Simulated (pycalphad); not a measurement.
CALPHAD calculation (pycalphad, COST 507 light-alloy database (1999)), 1 atm. The database dates from 1999; later assessments differ in places, in temperatures and in the compounds included. Amounts are mole fractions of atoms.

Question: Compare equilibrium and Scheil-Gulliver solidification of Zn-75.6Al (at.%).

Answer: Both start at the liquidus, 852 K. In full equilibrium the last liquid goes at 760 K (range 92 K), and at 750 K the alloy holds FCC_A1. With no diffusion in the solid (Scheil-Gulliver, steps of 2 K) the liquid lasts to an invariant point at 654 K (range 198 K), where the last 0.09 of it freezes; the solid then holds FCC_A1 0.94, HCP_ZN 0.06.

```csv
"last step ahead of the change, T (K)",liquid left there,liquid composition there (at.%),solids forming below it
852,1.00,75.6 Al,FCC_A1
654,0.09,11.7 Al,FCC_A1 + HCP_ZN
```
Solids once formed stay as they are in this model, so peritectic reactions do not proceed; the changes are located to one step.

FCC_A1 is fcc; HCP_ZN is hcp (Zn).
